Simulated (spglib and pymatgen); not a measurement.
```cif
data_H4Mn4O8
_chemical_formula_sum 'Mn4 H4 O8'
_space_group_name_H-M_alt 'P21/c'
_space_group_IT_number 14
_space_group_name_Hall '-P 2ybc'
_cell_length_a 5.30281
_cell_length_b 5.23014
_cell_length_c 5.31343
_cell_angle_alpha 90.000
_cell_angle_beta 113.597
_cell_angle_gamma 90.000
loop_
_atom_site_label
_atom_site_type_symbol
_atom_site_symmetry_multiplicity
_atom_site_Wyckoff_symbol
_atom_site_fract_x
_atom_site_fract_y
_atom_site_fract_z
_atom_site_occupancy
Mn1 Mn 4 e 0.73738 0.01303 0.24782 1
H1 H 4 e 0.21983 0.02394 0.26786 1
O1 O 4 e 0.12645 0.12473 0.37012 1
O2 O 4 e 0.37529 0.86959 0.11971 1
```

Do the factor-group analysis of the Γ-point phonons.

Point group 2/m, 16 atoms in the primitive cell, 48 modes. Γ = 12Ag + 12Bg + 12Au + 12Bu. Acoustic: Au + 2Bu. IR active: 11Au + 10Bu. Raman active: 12Ag + 12Bg. Silent: none. (Labels as in phonopy's character tables, standard setting.)

Structure: Materials Project mp-29159, relaxed with DFT. Analysis: spglib and pymatgen, 0.01 Å.
